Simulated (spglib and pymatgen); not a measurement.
Space group Cmcm (No. 63); a = 4.4238 Å, b = 10.1264 Å, c = 6.5591 Å, α = β = γ = 90.00°

```tsv
atom	site	symmetry	x	y	z
Tb	4c	m2m	0.0000	0.0892	0.2500
Ga	8f	m..	0.0000	0.3728	0.0550
Pd	4c	m2m	0.0000	0.2004	0.7500
```

All Pd atoms are moved by 0.15 Å along [010], the rest is kept.

Q: Give the symmetry of the changed crystal and its independent sites.

A: Orthorhombic, point group mm2 (order 4, from 8), Pearson symbol oS16. (No energy is implied.) Sites in one of the equivalent settings:

Space group Amm2 (No. 38); a = 6.5591 Å, b = 4.4238 Å, c = 10.1264 Å, α = β = γ = 90.00°

```
atom  site  symmetry       x       y       z
----  ----  --------  ------  ------  ------
Tb      2b       mm2  0.5000  0.5000  0.4108
Tb      2a       mm2  0.0000  0.0000  0.0892
Ga      4c       .m.  0.3050  0.0000  0.6272
Ga      4c       .m.  0.1950  0.0000  0.3728
Pd      2b       mm2  0.5000  0.5000  0.7152
Pd      2a       mm2  0.0000  0.0000  0.8144
```

Coordinates from mp-972423 of the Materials Project (computed, not measured). Worked out with spglib and pymatgen to 0.01 Å.
